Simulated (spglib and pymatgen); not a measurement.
Space group Pnma (No. 62); a = 8.492 Å, b = 4.041 Å, c = 10.713 Å, α = β = γ = 90.00°

| atom | site | symmetry | x | y | z |
|---|---|---|---|---|---|
| Sb | 4c | .m. | 0.1098 | 0.2500 | 0.1330 |
| Se | 4c | .m. | 0.3240 | 0.2500 | 0.4608 |
| Br | 4c | .m. | 0.0267 | 0.2500 | 0.6962 |

All Sb atoms are moved by 0.15 Å along [111], the rest is kept.

Question: What space group results, and how do the sites split?

Answer: Triclinic, point group 1 (order 1, from 8), Pearson symbol aP12. (No energy is implied.) Sites in one of the equivalent settings:

Space group P1 (No. 1); a = 4.0408 Å, b = 8.4918 Å, c = 10.7135 Å, α = β = γ = 90.00°

```
atom  site  symmetry       x       y       z
----  ----  --------  ------  ------  ------
Sb      1a         1  0.7395  0.8797  0.8564
Sb      1a         1  0.2395  0.0993  0.1225
Sb      1a         1  0.2395  0.5993  0.3564
Sb      1a         1  0.7395  0.3797  0.6225
Se      1a         1  0.7500  0.6760  0.5392
Se      1a         1  0.2500  0.3240  0.4608
Se      1a         1  0.2500  0.8240  0.0392
Se      1a         1  0.7500  0.1760  0.9608
Br      1a         1  0.7500  0.9733  0.3038
Br      1a         1  0.2500  0.0267  0.6962
Br      1a         1  0.2500  0.5267  0.8038
Br      1a         1  0.7500  0.4733  0.1962
```

The structure is the DFT-relaxed one (GGA, GGA+U or r2SCAN) of Materials Project entry mp-1209072. Analysis: spglib and pymatgen, 0.01 Å.
